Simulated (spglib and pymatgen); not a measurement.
# K₂PtO₆ structure problem

```cif
data_K6O18Pt3
_chemical_formula_sum 'K6 Pt3 O18'
_space_group_name_H-M_alt 'R-3 :H'
_space_group_IT_number 148
_space_group_name_Hall '-R 3'
_cell_length_a 6.45979
_cell_length_b 6.45979
_cell_length_c 9.37363
_cell_angle_alpha 90.000
_cell_angle_beta 90.000
_cell_angle_gamma 120.000
loop_
_atom_site_label
_atom_site_type_symbol
_atom_site_symmetry_multiplicity
_atom_site_Wyckoff_symbol
_atom_site_fract_x
_atom_site_fract_y
_atom_site_fract_z
_atom_site_occupancy
K1 K 6 c 0.00000 0.00000 0.34984 1
Pt1 Pt 3 a 0.00000 0.00000 0.00000 1
O1 O 18 f 0.27690 0.22660 0.12940 1
```

### Question
Which lines does a powder of this crystal give with Ag Kα radiation (λ = 0.560885 Å)?

### Answer
Simulated powder pattern, Ag Kα, λ = 0.560885 Å (kinematic, ideal powder, no thermal factors, no anomalous dispersion; the 30 strongest lines at most, above 1 %, up to 2θ = 30°):

```tsv
2θ (°)	I/Imax (%)	hkl
6.69	100	(1 0 -1 1)
8.95	40	(0 1 -1 2)
9.96	76	(1 1 -2 0)
10.30	15	(0003)
12.01	6.9	(0 2 -2 1)
13.41	28	(2 0 -2 2)
14.35	93	(1 1 -2 3)+(2 -1 -1 3)
14.91	4.9	(1 0 -1 4)
15.63	18	(2 1 -3 1)+(3 -1 -2 1)
16.73	19	(1 2 -3 2)+(3 -2 -1 2)
17.30	27	(3 0 -3 0)
17.96	8.3	(0 2 -2 4)
18.15	9.7	(0 1 -1 5)
20.00	15	(2 2 -4 0)
20.17	26	(3 0 -3 3)+(0 3 -3 3)
20.58	9.6	(2 1 -3 4)+(3 -1 -2 4)
20.68	4.6	(0006)
20.75	6.7	(2 0 -2 5)
21.11	12	(1 3 -4 1)+(4 -3 -1 1)
21.95	8.8	(4 -1 -3 2)+(3 1 -4 2)
22.55	21	(4 -2 -2 3)+(2 2 -4 3)
23.00	18	(2 -1 -1 6)+(1 1 -2 6)
23.06	14	(3 -2 -1 5)+(1 2 -3 5)
23.39	4.5	(4 0 -4 1)
26.19	7.7	(5 -3 -2 2)+(2 3 -5 2)
26.56	14	(1 4 -5 0)+(4 1 -5 0)
27.09	11	(0 3 -3 6)+(3 0 -3 6)
27.14	6.3	(3 1 -4 5)+(4 -1 -3 5)
28.56	19	(5 -4 -1 3)+(4 1 -5 3)
28.93	8.9	(2 2 -4 6)+(4 -2 -2 6)
```

Coordinates from mp-1080119 of the Materials Project (computed, not measured). Analysis: spglib and pymatgen, 0.01 Å.
